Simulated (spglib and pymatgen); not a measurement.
```cif
data_F4O12V8
_chemical_formula_sum 'V8 O12 F4'
_space_group_name_H-M_alt 'Cmcm'
_space_group_IT_number 63
_space_group_name_Hall '-C 2c 2'
_cell_length_a 6.26205
_cell_length_b 6.81289
_cell_length_c 5.93687
_cell_angle_alpha 90.000
_cell_angle_beta 90.000
_cell_angle_gamma 90.000
loop_
_space_group_symop_operation_xyz
  'x, y, z'
  '-x, -y, -z'
  '-x, -y, z+1/2'
  'x, y, -z+1/2'
  'x, -y, -z'
  '-x, y, z'
  '-x, y, -z+1/2'
  'x, -y, z+1/2'
  'x+1/2, y+1/2, z'
  '-x+1/2, -y+1/2, -z'
  '-x+1/2, -y+1/2, z+1/2'
  'x+1/2, y+1/2, -z+1/2'
  'x+1/2, -y+1/2, -z'
  '-x+1/2, y+1/2, z'
  '-x+1/2, y+1/2, -z+1/2'
  'x+1/2, -y+1/2, z+1/2'
loop_
_atom_site_label
_atom_site_type_symbol
_atom_site_symmetry_multiplicity
_atom_site_Wyckoff_symbol
_atom_site_fract_x
_atom_site_fract_y
_atom_site_fract_z
_atom_site_occupancy
V1 V 4 a 0.00000 0.00000 0.00000 1
V2 V 4 c 0.00000 0.45078 0.25000 1
O1 O 4 c 0.00000 0.19338 0.25000 1
O2 O 8 e 0.30465 0.00000 0.00000 1
F1 F 4 c 0.00000 0.19681 0.75000 1
```

Question: How many optical modes are there at Γ, of which symmetry, and which show in IR and Raman spectra?

Answer: Point group mmm, 12 atoms in the primitive cell, 36 modes. Γ = 4Ag + 5B1g + 2B2g + 4B3g + 2Au + 7B1u + 7B2u + 5B3u. Acoustic: B1u + B2u + B3u. IR active: 6B1u + 6B2u + 4B3u. Raman active: 4Ag + 5B1g + 2B2g + 4B3g. Silent: 2Au. (Labels as in phonopy's character tables, standard setting.)

Structure: Materials Project mp-755587, relaxed with DFT. Analysis: spglib and pymatgen, 0.01 Å.
